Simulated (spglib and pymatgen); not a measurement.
**FeTeAs: a form to analyse**

The cell below is in an arbitrary setting: basis, origin, orientation and order of atoms are not standard.

```yaml
crystal:
  lattice:
    - [-2.54032, 6.09569, 5.68411]
    - [3.65365, -6.09569, 5.68411]
    - [0.00000, 6.09569, 0.00000]
  atoms:
    - { symbol: As, position: [0.40708, 0.11393, 0.30509] }
    - { symbol: As, position: [0.90708, 0.11393, 0.00921] }
    - { symbol: As, position: [0.29604, 0.40009, 0.20229] }
    - { symbol: As, position: [0.79604, 0.40009, 0.90641] }
    - { symbol: Fe, position: [0.60872, 0.04230, 0.37460] }
    - { symbol: Fe, position: [0.10872, 0.04230, 0.39316] }
    - { symbol: Fe, position: [0.09440, 0.47172, 0.81834] }
    - { symbol: Fe, position: [0.59440, 0.47172, 0.83690] }
    - { symbol: Te, position: [0.88868, 0.60325, 0.53618] }
    - { symbol: Te, position: [0.38868, 0.60325, 0.79356] }
    - { symbol: Te, position: [0.31444, 0.91077, 0.67532] }
    - { symbol: Te, position: [0.81444, 0.91077, 0.41794] }
```

Question: Find the space group, the conventional cell and the occupied Wyckoff positions.

Answer: Monoclinic, point group 2/m, Pearson symbol mP12; the primitive cell holds 12 atoms. Sites, in one of the equivalent choices of origin:

Space group P2₁/c (No. 14); a = 6.194 Å, b = 6.096 Å, c = 6.226 Å, α = γ = 90.00°, β = 114.08°

```csv
atom,site,symmetry,x,y,z
Fe,4e,1,0.7147,0.4907,0.2076
Te,4e,1,0.1538,0.3713,0.3666
As,4e,1,0.6431,0.1479,0.3376
```

The structure is the DFT-relaxed one (GGA, GGA+U or r2SCAN) of Materials Project entry mp-1102288. By spglib and pymatgen, symprec 0.01 Å.
